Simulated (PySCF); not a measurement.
Gas-phase reaction: Si + HCl = SiHCl

Energies from PySCF, thermal terms from the rigid-rotor harmonic-oscillator model, ideal gas at 1 bar. † marks an energy on the PBE0/def2-TZVP geometry and frequencies; other levels use their own. CCSD(T) freezes the core. 6-31G* has spherical d functions here. Open shells (unrestricted): Si (multiplicity 3, electronic degeneracy 9); the rest are closed-shell singlets. Spin-orbit splitting is ignored; it lowers the true energy and changes the entropy of Si. B3LYP is the form with VWN-RPA correlation. SiHCl: computed as isolated molecules; such fragments, hydroxides, amides, oligomers or adducts are transient or little studied in the gas. CCSD(T) isn't extrapolated to the basis-set limit; its ΔH°(298 K) is -262.0 kJ in def2-SVP and -285.1 kJ in def2-TZVPP. The harmonic model lacks anharmonicity and excited electronic states, which grow with temperature; levels with a mode under 35 cm⁻¹ are left out.

ΔH° and ΔS° at 298 K: B3LYP/6-31G* -297 kJ, -104 J/K; B3LYP/def2-TZVP† -300 kJ, -104 J/K; BLYP/def2-TZVP† -301 kJ, -104 J/K; CCSD(T)/def2-TZVPP† -285 kJ, -104 J/K; HF/def2-TZVP† -212 kJ, -104 J/K; PBE/def2-TZVP† -306 kJ, -104 J/K.

Task: With the heat capacities included, give log10 K (1 bar) at 500, 800, 1200, 1600, 2500 K from B3LYP/6-31G*, B3LYP/def2-TZVP†, BLYP/def2-TZVP†, CCSD(T)/def2-TZVPP†, HF/def2-TZVP†, PBE/def2-TZVP†.

Result: 
```csv
T (K),B3LYP/6-31G*,B3LYP/def2-TZVP†,BLYP/def2-TZVP†,CCSD(T)/def2-TZVPP†,HF/def2-TZVP†,PBE/def2-TZVP†
500,25.6,25.9,25.9,24.3,16.6,26.5
800,13.9,14.1,14.1,13.1,8.3,14.5
1200,7.4,7.5,7.5,6.8,3.6,7.8
1600,4.1,4.2,4.2,3.7,1.3,4.4
2500,0.6,0.7,0.7,0.4,-1.2,0.8
```
